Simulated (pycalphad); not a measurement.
An equivalent pycalphad script:

```python
from pycalphad import Database, equilibrium, calculate, variables as v
import numpy as np
db = Database('COST507.tdb')
comps = ['MG', 'FE', 'VA']
phases = ['BCC_A2', 'FCC_A1', 'HCP_A3', 'LIQUID']
eq = equilibrium(db, comps, phases, {v.X('FE'): 0.65, v.T: np.arange(1650, 349, -40), v.P: 101325, v.N: 1}, output=['HM', 'SM'])
```

CALPHAD calculation (pycalphad, COST 507 light-alloy database (1999)), 1 atm. No gas phase is included, though pure Mg would boil below 1650 K. The database dates from 1999; later assessments differ in places, in temperatures and in the compounds included. Phase fractions are per mole of atoms. Diffusion is slow at the low end, where real alloys seldom reach equilibrium.

Results at three of the temperatures:

```
T = 1650.00 K, P = 101325 Pa, N = 1 mol of atoms
G = -96874 J/mol, H = 51665 J/mol, S = 90.02 J/(mol K)  (SER reference)
chemical potentials (J/mol): Mg -102651, Fe -93764
phase             fraction      x(Mg)      x(Fe)
FCC_A1              0.6506     0.0050     0.9950
LIQUID              0.3494     0.9923     0.0077
```

```
T = 1530.00 K, P = 101325 Pa, N = 1 mol of atoms
G = -86240 J/mol, H = 47168 J/mol, S = 87.19 J/(mol K)  (SER reference)
chemical potentials (J/mol): Mg -91583, Fe -83363
phase             fraction      x(Mg)      x(Fe)
FCC_A1              0.6506     0.0036     0.9964
LIQUID              0.3494     0.9952     0.0048
```

```
T = 370.00 K, P = 101325 Pa, N = 1 mol of atoms
G = -10995 J/mol, H = 1837 J/mol, S = 34.68 J/(mol K)  (SER reference)
chemical potentials (J/mol): Mg -12291, Fe -10298
phase             fraction      x(Mg)      x(Fe)
BCC_A2              0.6500   1.09e-11     1.0000
HCP_A3              0.3500     1.0000   2.28e-14
```

Changes of the phase set, refined by bisection:

```json
[
 {"T (K)": "1183.4", "phases above": "fcc + liquid", "phases below": "bcc + liquid"},
 {"T (K)": "923.0", "phases above": "bcc + liquid", "phases below": "bcc + hcp"}
]
```

FCC_A1 is fcc; BCC_A2 is bcc; HCP_A3 is hcp.
